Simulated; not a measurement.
A user runs the unnamed code on a (001) slab of Ni (cut from a parent of space group no. 225; 4 atoms in the cell) and asks whether the run is sound. The aim is a self-consistent single point with DFT, PBE, plane waves, default PAW files.

Cell that was meant: a = 2.4819 Å, b = 3.5099 Å, c = 21.2127 Å, α = 90.00°, β = 90.00°, γ = 135.00°.

Part of the input:

Input for the unnamed code:
```yaml
scf:
  occupations:
    method: gaussian
    width: 1.36
output:
  forces: true
  eigenvalues: true
```

The program printed (abridged):

```
   [... lines left out ...]
Symmetry: 16 space group operations
Space group: P4/nmm (ITA 129), of the structure as read, at distance tolerance 5.1e-5 Å
Magnetic group: BNS 129.411 (UNI 1071), of the structure as read, at distance tolerance 5.1e-5 Å
k-points: 15 of 81
Initial density: superposition of atomic densities (neutral atoms: chi_scale 0, normalization atom)
Starting moments: Σ|m| = 8 μB on 4 of 4 sites
Initial wavefunctions: pseudopotential atomic-orbital guess
Eigensolver: davidson
Functional: x = pbe(κ = 0.804, μ = 0.2195149727645171), c = pbe(β = 0.06672455060314922)
SCF iter   1: F=—  HF=-23358.222657 eV  |F-HF|=—  |Δ(HF+E_count)|=         —  Δρ=1.24e-1 (↑1.24e-1 ↓1.01e-1)  dr2=4.15e0  dr2_m=1.50e1  M=2.289 μB ∫|m|=2.384 μB  β_m=0.30  ethr=3.10e-3  ⟨swp⟩=11.8  Hψ=9971  notcnv=2
Mixer restart at iter 1: flushing history
all-band conjugate gradients solve this SCF's bands
preconditioner: auto → LDOS
   [... lines left out ...]
SCF iter  13: F=—  HF=-23360.135890 eV  |F-HF|=—  |Δ(HF+E_count)|=  8.73e-11  Δρ=1.72e-6 (↑1.72e-6 ↓1.02e-6)  dr2=5.75e-9  dr2_m=2.13e-10  M=-0.000 μB ∫|m|=0.000 μB  β_m=0.89  ethr=2.89e-11  ⟨swp⟩=2.6  Hψ=2535  notcnv=0  defer=57
SCF iter  14: F=-23360.135890 eV  HF=-23360.135890 eV  |F-HF|=1.90e-9  |Δ(HF+E_count)|=   1.46e-9  Δρ=9.00e-7 (↑9.00e-7 ↓6.98e-7)  dr2=2.57e-9  dr2_m=1.50e-11  M=-0.000 μB ∫|m|=0.000 μB  ethr=7.98e-12  ⟨swp⟩=12.4  Hψ=8955  notcnv=0
SCF 1 converged in 14 iterations: F = -23360.135890 eV  dr2 = 2.57e-9
WARN: the starting moments were not kept: the SCF closed with an absolute magnetisation of 1.0e-5 μB, where they sum to 8 μB in size (4 sites) …
   [... lines left out ...]
Absolute magnetization: 0.0000 μB (∫|ρ↑−ρ↓|, with the PAW one-centre terms)
Free energy (F): -23360.135890 eV
Fermi energy:    3.009223 eV
   [... lines left out ...]
  atom   4  Ni     0.00000000     0.00000000     0.29975491
--- Stress (GPa, compression-positive) ---
        0.678402       0.000000       0.000000
        0.000000       0.678402       0.000000
        0.000000       0.000000       1.753449
  P = ⅓ Tr σ = 1.0368 GPa (10.368 kbar)
  The stress holds the Pulay correction. Without it, at fixed plane waves, as pw.x and ABINIT print it: P = 1.0167 GPa
```

Q: Is anything amiss in this input, and did it matter?

A: The run is not sound. The fault is a smearing width that is far too large. A width of many tenths of an electronvolt moves electrons far across the Fermi level or the gap, and the free energy and its derivatives carry a large smearing term. To fix it, use a width small against the gap or band features. The run converged in 14 iterations without an error; against the sound input the free energy drops by 744 meV/atom, the largest force goes from 0.410 to 0.300 eV/Å and the size of the net moment goes from 0.64 to 0.00 μB/atom.

An input that runs soundly differs in these lines (not the only fix; some lines may just follow from the change or write a value another way):
```diff
-    width: 1.36
+    width: 0.1
```

With that input, the run converged in 15 iterations: free energy E − TS (on the zero of these files) -23357.1609 eV; Fermi level (on the code's own zero) 2.87 eV; pressure averaged over the cell with its vacuum -1.43 GPa; largest force (vector length) 0.410 eV/Å; size of the cell's spin moment 2.55 μB (DFT, PBE, plane waves, default PAW files).

On the sound input: the starting cell comes from a database of computed structures (which also holds hypothetical and non-ambient phases and stackings), without a prior relaxation at this level. The slab is cut from that crystal, and its faces are unrelaxed. Its lattice was rescaled in the plane by a random factor within 2.5 % of one. The magnetic order is the one reached from the typed start; others were not searched systematically.

These are the values that this program gave, and no reference: magnetic slabs can end in a higher state.
